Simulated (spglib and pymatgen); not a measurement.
**VO in R-3m**

Space group R-3m, hexagonal axes (No. 166); a = 3.1971 Å, b = 3.1971 Å, c = 7.1809 Å, α = 90.00°, β = 90.00°, γ = 120.00°

```tsv
atom	site	symmetry	x	y	z
V	3a	-3m	0.0000	0.0000	0.0000
O	3b	-3m	0.0000	0.0000	0.5000
```

Q: Generate every atomic position in the conventional cell.

A: 6 atoms, in fractional coordinates:

```
atom       x       y       z
----  ------  ------  ------
V     0.0000  0.0000  0.0000
V     0.3333  0.6667  0.6667
V     0.6667  0.3333  0.3333
O     0.0000  0.0000  0.5000
O     0.3333  0.6667  0.1667
O     0.6667  0.3333  0.8333
```

Structure: Materials Project mp-714885, relaxed with DFT. By spglib and pymatgen, symprec 0.01 Å.
